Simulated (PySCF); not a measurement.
Gas-phase reaction: GeS + 3 H2S → GeH2 + 2 H2S2

Computed with PySCF and rigid-rotor harmonic-oscillator thermochemistry at 1 bar. † marks an energy on the PBE0/def2-TZVP geometry and frequencies; other levels use their own. All species are closed-shell singlets. Ge: all electrons, no relativistic terms. No R ln 2 is added for the mirror-image form of H2S2. GeH2: computed as isolated molecules; such fragments, hydroxides, amides, oligomers or adducts are transient or little studied in the gas. The harmonic model lacks anharmonicity and excited electronic states, which grow with temperature; levels with a mode under 35 cm⁻¹ are left out. Internal rotation in H2S2 is treated as a harmonic vibration of one conformer, which makes the entropy rough.

```tsv
level	ΔE electronic, kJ	ΔH°(298 K), kJ	ΔS°(298 K), J/K	ΔG°(600 K), kJ
PBE/def2-SVP	247	242	-127	318
PBE0/def2-QZVP†	218	214	-130	292
PBE0/def2-SVP†	247	243	-130	321
ωB97M-V/def2-TZVP†	216	213	-130	290
ωB97X-V/def2-TZVP†	210	206	-130	284
```
ΔH° is lowest at ωB97X-V/def2-TZVP† and highest at PBE0/def2-SVP†. No reference value is set beside these.
